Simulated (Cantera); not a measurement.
Reactions in the system F-K-N-O

Source: NASA polynomial tables (part measured, part estimated), evaluated in Cantera. Values are per mole of reaction as written; species without (g) are pure solids or liquids, kept so even where they would boil at 1 bar.

4 NF3(g) + 6 K2O → 3 O2(g) + 4 N(g) + 12 KF

```json
[
 {"T (K)": "423", "ΔH° (kJ)": "-2225.7", "ΔS° (J/K)": "423.0", "ΔG° (kJ)": "-2404.7", "log10 K": "296.94"},
 {"T (K)": "473", "ΔH° (kJ)": "-2226.9", "ΔS° (J/K)": "420.5", "ΔG° (kJ)": "-2425.7", "log10 K": "267.88"},
 {"T (K)": "523", "ΔH° (kJ)": "-2228.4", "ΔS° (J/K)": "417.3", "ΔG° (kJ)": "-2446.7", "log10 K": "244.36"},
 {"T (K)": "573", "ΔH° (kJ)": "-2230.4", "ΔS° (J/K)": "413.8", "ΔG° (kJ)": "-2467.5", "log10 K": "224.93"},
 {"T (K)": "623", "ΔH° (kJ)": "-2232.5", "ΔS° (J/K)": "410.1", "ΔG° (kJ)": "-2488.1", "log10 K": "208.60"},
 {"T (K)": "673", "ΔH° (kJ)": "-2235.0", "ΔS° (J/K)": "406.4", "ΔG° (kJ)": "-2508.5", "log10 K": "194.69"},
 {"T (K)": "723", "ΔH° (kJ)": "-2237.7", "ΔS° (J/K)": "402.5", "ΔG° (kJ)": "-2528.7", "log10 K": "182.69"},
 {"T (K)": "773", "ΔH° (kJ)": "-2240.7", "ΔS° (J/K)": "398.4", "ΔG° (kJ)": "-2548.7", "log10 K": "172.22"},
 {"T (K)": "823", "ΔH° (kJ)": "-2244.1", "ΔS° (J/K)": "394.2", "ΔG° (kJ)": "-2568.5", "log10 K": "163.02"},
 {"T (K)": "873", "ΔH° (kJ)": "-2247.8", "ΔS° (J/K)": "389.8", "ΔG° (kJ)": "-2588.1", "log10 K": "154.85"}
]
```
